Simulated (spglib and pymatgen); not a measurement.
**In3Pt2 structure problem**

```
In3Pt2
1.0
    4.57226     0.00000     0.00000
   -2.28613     3.95969     0.00000
    0.00000     0.00000     5.57638
In Pt
3 2
Direct
  0.00000   0.00000   0.00000
  0.66667   0.33333   0.34967
  0.33333   0.66667   0.65033
  0.66667   0.33333   0.83717
  0.33333   0.66667   0.16283
```

Compute the reciprocal basis b1, b2, b3 (a_i·b_j = 2π δ_ij).

rows in 1/Å:
```
1.3742  0.7934  0.0000
0.0000  1.5868  0.0000
0.0000  0.0000  1.1267
```

Zone volume 2.457 Å⁻³.

How many irreducible k-points remain of a Γ-centred 6×6×4 mesh, with time reversal?

24 of 144.

Structure: Materials Project mp-1069815, relaxed with DFT. (spglib and pymatgen; tolerance 0.01 Å.)
